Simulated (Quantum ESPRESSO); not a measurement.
**Cs2KScCl6 (Fm-3m) under strain**

```yaml
crystal:
  lattice:
    - [0.00000, 5.54225, 5.54225]
    - [5.54225, 0.00000, 5.54225]
    - [5.54225, 5.54225, 0.00000]
  atoms:
    - { symbol: K, position: [0.50000, 0.50000, 0.50000] }
    - { symbol: Cs, position: [0.75000, 0.75000, 0.75000] }
    - { symbol: Cs, position: [0.25000, 0.25000, 0.25000] }
    - { symbol: Sc, position: [0.00000, 0.00000, 0.00000] }
    - { symbol: Cl, position: [0.77409, 0.22591, 0.22591] }
    - { symbol: Cl, position: [0.22591, 0.77409, 0.77409] }
    - { symbol: Cl, position: [0.22591, 0.77409, 0.22591] }
    - { symbol: Cl, position: [0.77409, 0.22591, 0.77409] }
    - { symbol: Cl, position: [0.22591, 0.22591, 0.77409] }
    - { symbol: Cl, position: [0.77409, 0.77409, 0.22591] }
```
The cell was made here from a computed Materials Project entry: atoms relaxed in the unchanged cell (PBE without dispersion, pw.x of a modified build of Quantum ESPRESSO, symmetry kept). The parent is Cs2KScCl6 in Fm-3m; whether this form has been observed was not checked. Stability against distortions was not tested. The run has no spin polarisation.

The last row's change in full: strained by +2 % along the cube axis and by -1 % across it, atoms relaxed (PBE, pw.x of Quantum ESPRESSO); the other rows go along the same path.

Method: field gradients by a PBE PAW density (pw.x of Quantum ESPRESSO, JTH datasets) with the all-electron reconstruction of Petrilli and co-workers, 25 Ha, k-mesh 4×4×4 through Γ. Values are those of the named site's first atom. Cores are frozen. Against all-electron runs on small test molecules, this scheme's |Vzz| missed by +10 % on K, −11 % on Sc, −3 to −9 % on Cl. Cs had no test against all-electron runs. Spin–orbit coupling is left out, a limit on Cs.

```csv
axial strain (%),Vzz K (a.u.),Vzz Sc (a.u.),Vzz Cl1 (a.u.),Vzz Cl2 (a.u.)
-2,-0.086,-0.087,0.543,0.493
0,0.000,0.000,0.528,0.528
+2,0.082,0.076,0.512,0.554
```

As single numbers, gradients under 0.02 a.u. lie near what cutoff and mesh leave (some 0.003 a.u. in our sweeps); these rows share cutoff and mesh counts, so their differences are steadier.
